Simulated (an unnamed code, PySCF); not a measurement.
This singlet lies 1.65 eV below the relaxed triplet at the level frozen-core CCSD(T)/cc-pVTZ // B3LYP-D3(BJ)/def2-TZVP (unnamed code).

Computed with PBE-D3(BJ)/def2-TZVP // B3LYP-D3(BJ)/def2-TZVP in PySCF.

```python
import json, numpy as np
from pyscf import gto, dft
from fastk import lowrank_exchange
atoms = """
C     -0.910060     0.148335    -0.316188
Ge     0.142750    -1.569852    -0.281577
S      2.200355    -0.653144    -0.141982
H     -1.979818    -0.054611    -0.376241
H     -0.708405     0.729020     0.587146
H     -0.613587     0.748700    -1.179769
H      1.868759     0.651549    -0.139408
"""
def scf(charge, spin, dm0=None):
    mol = gto.M(atom=atoms, basis='def2-tzvp', ecp={}, charge=charge, spin=spin, verbose=4, max_memory=2520)
    mf = dft.KS(mol, xc='pbe').density_fit(auxbasis="def2-universal-jkfit")
    mf.disp = 'd3bj'
    mf.grids.level = 3
    mf.conv_tol = 1e-8
    mf.max_cycle = 60
    mf.kernel(dm0)
    if not mf.converged:
        mf = mf.newton().run(mf.mo_coeff, mf.mo_occ).undo_soscf()
    return mf
mf = scf(0, 0)
lowrank_exchange(mf)  # same exchange matrices as the stock routine, built faster for response steps
e, occ = np.ravel(mf.mo_energy), np.ravel(mf.mo_occ)
ev = 27.211386245988
occupied, empty = np.sort(e[occ > 0]) * ev, np.sort(e[occ == 0]) * ev
print("highest occupied levels (eV):", np.round(occupied[-6:], 3))
print("lowest empty levels (eV):", np.round(empty[:6], 3))
res = dict(converged=bool(mf.converged), energy=mf.e_tot, dispersion=float(mf.get_dispersion()) if mf.do_disp() else 0.0, nlc=bool(mf.do_nlc()), nao=mf.mol.nao, cycles=mf.cycles,
           occupied=occupied[-8:].tolist(), empty=empty[:8].tolist(), dipole=mf.dip_moment().tolist(), s2=float(mf.spin_square()[0]),
           mulliken=mf.mulliken_pop(verbose=3)[1].tolist(), meta_lowdin=mf.mulliken_meta(verbose=3)[1].tolist())
mf.grids = dft.gen_grid.Grids(mf.mol).set(level=1).build()  # coarser grid for the response steps
res["stable_to_uks"] = bool(mf.stability(internal=False, external=True, return_status=True)[3])
json.dump(res, open("result.json", "w"))
```

Output (fastk is a local helper that only speeds up exchange builds; the second block of atomic charges is the meta-Löwdin one):

```
nuclear repulsion = 236.464481033777
number of shells = 56
number of NR pGTOs = 241
number of NR cGTOs = 140
basis = def2-tzvp
ecp = {}

******** <class 'pyscf.df.df_jk.DFRKS'> ********
method = DFRKS
initial guess = minao
damping factor = 0
level_shift factor = 0
DIIS = <class 'pyscf.scf.diis.CDIIS'>
diis_start_cycle = 1
diis_space = 8
diis_damp = 0
SCF conv_tol = 1e-08
SCF conv_tol_grad = None
SCF max_cycles = 60
direct_scf = False
XC library pyscf.dft.libxc version 7.1.2
    S. Lehtola, C. Steigemann, M. J. T. Oliveira, and M. A. L. Marques,  SoftwareX 7, 1–5 (2018)
XC functionals = pbe
    J. P. Perdew, K. Burke, and M. Ernzerhof,  Phys. Rev. Lett. 77, 3865 (1996)
    J. P. Perdew, K. Burke, and M. Ernzerhof,  Phys. Rev. Lett. 78, 1396 (1997)
    J. P. Perdew, K. Burke, and M. Ernzerhof,  Phys. Rev. Lett. 77, 3865 (1996)
    J. P. Perdew, K. Burke, and M. Ernzerhof,  Phys. Rev. Lett. 78, 1396 (1997)
radial grids:
    Treutler-Ahlrichs [JCP 102, 346 (1995); DOI:10.1063/1.469408] (M4) radial grids

becke partition: Becke, JCP 88, 2547 (1988); DOI:10.1063/1.454033
grids dens level: 3
symmetrized grids: False
small_rho_cutoff = 0
Initial guess from minao.
tot grids = 92872
Calc dispersion correction with DFTD3.
Parameters: xc=pbe, version=d3bj, atm=False
init E= -2514.53819263124
  HOMO = -0.239310712836815  LUMO = -0.117231284735766  gap/eV = 3.32195
cycle= 1 E= -2515.08892237369  delta_E= -0.551  |g|= 0.963  |ddm|=  2.1
  HOMO = -0.195449172042392  LUMO = -0.117385554859741  gap/eV = 2.12422
cycle= 2 E= -2514.60378841495  delta_E= 0.485  |g|= 1.72  |ddm|= 1.77
  HOMO = -0.181089714301027  LUMO = -0.086916144523375  gap/eV = 2.56259
cycle= 3 E= -2515.16370390947  delta_E= -0.56  |g|= 0.348  |ddm|= 1.59
  HOMO = -0.210434940475604  LUMO = -0.11021218637887  gap/eV = 2.72720
cycle= 4 E= -2515.21004928096  delta_E= -0.0463  |g|= 0.0956  |ddm|= 0.519
  HOMO = -0.210501783982675  LUMO = -0.113556908568686  gap/eV = 2.63800
cycle= 5 E= -2515.21182269833  delta_E= -0.00177  |g|= 0.059  |ddm|= 0.125
  HOMO = -0.211365174759308  LUMO = -0.113076054475833  gap/eV = 2.67458
cycle= 6 E= -2515.21282167005  delta_E= -0.000999  |g|= 0.0105  |ddm|= 0.0554
  HOMO = -0.210375904931563  LUMO = -0.112388164038663  gap/eV = 2.66638
cycle= 7 E= -2515.21285499093  delta_E= -3.33e-05  |g|= 0.00174  |ddm|= 0.0124
  HOMO = -0.210181769371971  LUMO = -0.112201451034114  gap/eV = 2.66618
cycle= 8 E= -2515.21285573694  delta_E= -7.46e-07  |g|= 0.000912  |ddm|= 0.00267
  HOMO = -0.210272538179755  LUMO = -0.112275103054515  gap/eV = 2.66665
cycle= 9 E= -2515.21285597367  delta_E= -2.37e-07  |g|= 9.26e-05  |ddm|= 0.00104
  HOMO = -0.210268941595817  LUMO = -0.112269651027351  gap/eV = 2.66670
cycle= 10 E= -2515.21285597716  delta_E= -3.49e-09  |g|= 2.5e-05  |ddm|= 0.000158
  HOMO = -0.210269497984044  LUMO = -0.112271050730634  gap/eV = 2.66667
Extra cycle  E= -2515.21285597672  delta_E= 4.34e-10  |g|= 4.35e-05  |ddm|= 7.28e-05
converged SCF energy = -2515.21285597672
highest occupied levels (eV): [-10.033  -9.969  -9.664  -7.113  -6.604  -5.722]
lowest empty levels (eV): [-3.055 -0.457 -0.273  0.394  2.236  2.292]
Calc dispersion correction with DFTD3.
Parameters: xc=pbe, version=d3bj, atm=False
Dipole moment(X, Y, Z, Debye): -1.36535,  0.97825, -0.06618
 ** Mulliken atomic charges  **
charge of    0C =     -0.54363
charge of    1Ge =      0.29072
charge of    2S =     -0.33390
charge of    3H =      0.13967
charge of    4H =      0.14504
charge of    5H =      0.14525
charge of    6H =      0.15685
 ** Mulliken atomic charges  **
charge of    0C =     -0.55926
charge of    1Ge =      0.29842
charge of    2S =     -0.22960
charge of    3H =      0.12765
charge of    4H =      0.13121
charge of    5H =      0.13144
charge of    6H =      0.10014
tot grids = 28800
rhf_real2complex: lowest eigs of H = [0.49374786 0.4951195  0.5040623 ]
<class 'pyscf.df.df_jk.DFRKS'> wavefunction is stable in the real -> complex stability analysis
rhf_external: lowest eigs of H = [0.05737303 0.0998799  0.13127961]
<class 'pyscf.df.df_jk.DFRKS'> wavefunction is stable in the RHF/RKS -> UHF/UKS stability analysis
```

Cost: very roughly 23 core-seconds.
